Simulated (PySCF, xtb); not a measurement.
C₂H₃ClO₂Si, SMILES Cl[SiH]1OC=CO1. Atoms are numbered in the order given.

```xyz
9

Cl     2.0250    -0.4504     0.0000
Si     0.2908     0.6566     0.0000
O     -0.7485     0.2051     1.2483
C     -1.8360    -0.4311     0.6708
C     -1.8360    -0.4311    -0.6708
O     -0.7485     0.2051    -1.2483
H      0.6490     2.0822     0.0000
H     -2.5690    -0.8636     1.3494
H     -2.5690    -0.8636    -1.3494
```
Charge 0, spin multiplicity 1.

Geometry: B3LYP-D3(BJ)/def2-SVP. This is a generated structure with no PubChem entry under its InChIKey; it may be hypothetical.

Level of theory: IEF-PCM-PBE0/def2-SVP (PySCF 2.14.0).

The values are the electrostatic part of the solvation free energy, E(continuum) − E(gas) at the gas-phase geometry, in a cavity of scaled van der Waals radii (PySCF's table); cavitation and dispersion terms are not included. In vacuum the orbital gap is 7.16 eV. The dipole moment in vacuum is 1.16 D.

Computed values in water (ε = 78.36), chloroform (ε = 4.71), n-hexane (ε = 1.88):
```csv
solvent,ε,ΔG(elec) (kcal/mol),dipole (D),gap (eV)
water,78.36,-3.4,1.47,7.19
chloroform,4.71,-2.4,1.38,7.18
n-hexane,1.88,-1.2,1.28,7.17
```

For comparison, GFN2-xTB/ALPB(water) (xtb, at the GFN2-xTB geometry, all terms of that model) gives 0.1 kcal/mol.
